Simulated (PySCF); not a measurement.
Isomers of C3H4O2. Gas-phase values, no solvent. One relaxed conformer stands for each flexible species; it need not be the lowest. Strings in code marks are SMILES. All members: neutral, multiplicity 1. Level: B3LYP-D3(BJ)/def2-TZVP (PySCF), beside PBE-D3(BJ)/def2-TZVP // B3LYP-D3(BJ)/def2-TZVP (PySCF) at the same geometries. B3LYP has the VWN-RPA correlation part, as in Gaussian.  Orbital energies are measured against the vacuum level.

```csv
species,"LUMO, PBE (eV)","LUMO, B3LYP-D3(BJ) (eV)"
"`O=C/C=C\O` (O–C–C–C torsion 0°, C–C–O–H torsion 0°)",-2.74,-2.03
"`C=CC(=O)O` (C–C–C–O torsion 180°, O–C–O–H torsion 0°)",-2.54,-1.80
`O=C[C@@H]1CO1` (O–C–C–O torsion 155°),-2.41,withheld
"`O=C=CCO` (C–C–C–O torsion -114°, C–C–O–H torsion 55°)",-2.24,-1.42
"`OCC1=CO1` (H–O–C–C torsion -60°, O–C–C–O torsion 173°)",-1.41,-0.56
"`OC1(O)C=C1` (H–O–C–O torsion -53°, O–C–O–H torsion -53°)",-1.15,-0.33
```

Task: Fit y = a + b·x, y being the LUMO at the first level, to the 5 complete rows by least squares, with x = the PBE value in eV. Give a, b and the rms residual, and predict the withheld value.

Result: Means of the 5 rows: x̄ = -2.016, ȳ = -1.228 eV. Σ(x − x̄)² = 1.9661 and Σ(x − x̄)(y − ȳ) = 2.1059, so b = 1.071 and a = ȳ − b·x̄ = 0.931 eV. The rms residual is 0.029 eV. At x = -2.41 the line gives -1.65 eV. The run for `O=C[C@@H]1CO1` (O–C–C–O torsion 155°) gave -1.56 eV, so the line is off by 0.09 eV, more than twice the rms residual.

Codes: PySCF.
